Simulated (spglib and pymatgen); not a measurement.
Space group P-3m1 (No. 164); a = 4.1842 Å, b = 4.1842 Å, c = 11.6625 Å, α = 90.00°, β = 90.00°, γ = 120.00°

```
atom  site  symmetry       x       y       z
----  ----  --------  ------  ------  ------
Tb      2c       3m.  0.0000  0.0000  0.1729
Ga      2d       3m.  0.3333  0.6667  0.0293
I       2d       3m.  0.6667  0.3333  0.3453
```

**Question.** List all atoms of the conventional cell.

**Answer.** 6 atoms, in fractional coordinates:

| atom | x | y | z |
|---|---|---|---|
| Tb | 0.0000 | 0.0000 | 0.1729 |
| Tb | 0.0000 | 0.0000 | 0.8271 |
| Ga | 0.3333 | 0.6667 | 0.0293 |
| Ga | 0.6667 | 0.3333 | 0.9707 |
| I | 0.3333 | 0.6667 | 0.6547 |
| I | 0.6667 | 0.3333 | 0.3453 |

Coordinates from mp-1025099 of the Materials Project (computed, not measured). By spglib and pymatgen, symprec 0.01 Å.
